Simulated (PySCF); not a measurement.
Gas-phase reaction: H₂SiNH + i-Si₄H₁₀ → trisilylamine + 2 SiH₂

Computed with PySCF and rigid-rotor harmonic-oscillator thermochemistry at 1 bar. † marks an energy on the PBE0/def2-TZVP geometry and frequencies; other levels use their own. 6-31G* has spherical d functions here. All species are closed-shell singlets. B3LYP is the form with VWN-RPA correlation. H₂SiNH: computed as isolated molecules; such fragments, hydroxides, amides, oligomers or adducts are transient or little studied in the gas. The harmonic model lacks anharmonicity and excited electronic states, which grow with temperature; levels with a mode under 35 cm⁻¹ are left out. Internal rotation in i-Si₄H₁₀, trisilylamine is treated as a harmonic vibration of one conformer, which makes the entropy rough.

```csv
level,"ΔE electronic, kJ","ΔH°(298 K), kJ","ΔS°(298 K), J/K","ΔG°(2500 K), kJ"
B3LYP/def2-TZVP†,158,142,127,-131
BLYP/def2-TZVP†,168,152,127,-121
HF/6-31G*,79,63,123,-201
HF/def2-TZVP†,78,61,127,-211
M06-2X/def2-TZVP†,127,111,127,-162
PBE/def2-SVP,234,218,136,-79
PBE0/def2-SVP†,213,197,127,-76
ωB97M-V/def2-TZVP†,140,123,127,-150
```
ΔH° is lowest at HF/def2-TZVP† and highest at PBE/def2-SVP. No reference value is set beside these.
